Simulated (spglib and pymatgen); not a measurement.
Film: NdGa2Pt3, P6/mmm (No. 191), a = b = 5.5844 Å, c = 3.9943 Å, α = β = 90.00°, γ = 120.00°.

Substrate: MgO, Fm-3m (No. 225), a = b = c = 4.1940 Å, α = β = γ = 90.00°; face (110).

Question: How well do low-index faces of NdGa2Pt3 match MgO (110)? Give a small common cell within about 3 % in length and 1 % in angle.

Answer: This is not unique; one that fits is lattice matching after Zur and McGill, cells up to 250 Å², about 3 % in length and 1 % in angle, strain as put on the film; geometry alone, chemistry at the interface ignored.

```tsv
film face	film meshes	substrate meshes	area (Å²)	side 1 (Å)	side 2 (Å)	angle (°)	strain 1 (%)	strain 2 (%)
(001)	9	20	248.8	16.78	17.04	60.5	+0.1	+1.7
(100)	6	11	136.8	9.84	13.91	90.0	+0.9	+1.3
(110)	6	19	236.3	12.58	18.99	81.5	+0.3	+1.7
(101)	none	–	–	–	–	–	–	–
```

MgO: The structure is the DFT-relaxed one (GGA, GGA+U or r2SCAN) of Materials Project entry mp-1265.

Coordinates from mp-1220219 of the Materials Project (computed, not measured). Analysis: spglib and pymatgen, 0.01 Å.
